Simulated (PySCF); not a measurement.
Gas-phase reaction: 2 SnH3F ⇌ SnH4 + F2 + SnH2

Energies from PySCF, thermal terms from the rigid-rotor harmonic-oscillator model, ideal gas at 1 bar. † marks an energy on the PBE0/def2-TZVP geometry and frequencies. CCSD(T) freezes the core. All species are closed-shell singlets. B3LYP is the form with VWN-RPA correlation. Sn: scalar-relativistic def2 core potential, no spin-orbit coupling. SnH3F, SnH2: computed as isolated molecules; such fragments, hydroxides, amides, oligomers or adducts are transient or little studied in the gas. CCSD(T) isn't extrapolated to the basis-set limit; its ΔH°(298 K) is 668.3 kJ in def2-SVP and 699.4 kJ in def2-TZVPP. The harmonic model lacks anharmonicity and excited electronic states, which grow with temperature; levels with a mode under 35 cm⁻¹ are left out.

ΔH° and ΔS° at 298 K: B3LYP/def2-TZVP† 684 kJ, 131 J/K; CCSD(T)/def2-TZVPP† 699 kJ, 131 J/K; M06-2X/def2-TZVP† 752 kJ, 131 J/K.

### Question
With the heat capacities included, give log10 K (1 bar) at 500, 600, 1200, 1800, 2000 K from B3LYP/def2-TZVP†, CCSD(T)/def2-TZVPP†, M06-2X/def2-TZVP†.

### Answer
```json
[
 {"T (K)": "500", "B3LYP/def2-TZVP†": "-64.6", "CCSD(T)/def2-TZVPP†": "-66.2", "M06-2X/def2-TZVP†": "-71.7"},
 {"T (K)": "600", "B3LYP/def2-TZVP†": "-52.7", "CCSD(T)/def2-TZVPP†": "-54.1", "M06-2X/def2-TZVP†": "-58.7"},
 {"T (K)": "1200", "B3LYP/def2-TZVP†": "-23.1", "CCSD(T)/def2-TZVPP†": "-23.8", "M06-2X/def2-TZVP†": "-26.1"},
 {"T (K)": "1800", "B3LYP/def2-TZVP†": "-13.4", "CCSD(T)/def2-TZVPP†": "-13.8", "M06-2X/def2-TZVP†": "-15.4"},
 {"T (K)": "2000", "B3LYP/def2-TZVP†": "-11.4", "CCSD(T)/def2-TZVPP†": "-11.8", "M06-2X/def2-TZVP†": "-13.2"}
]
```
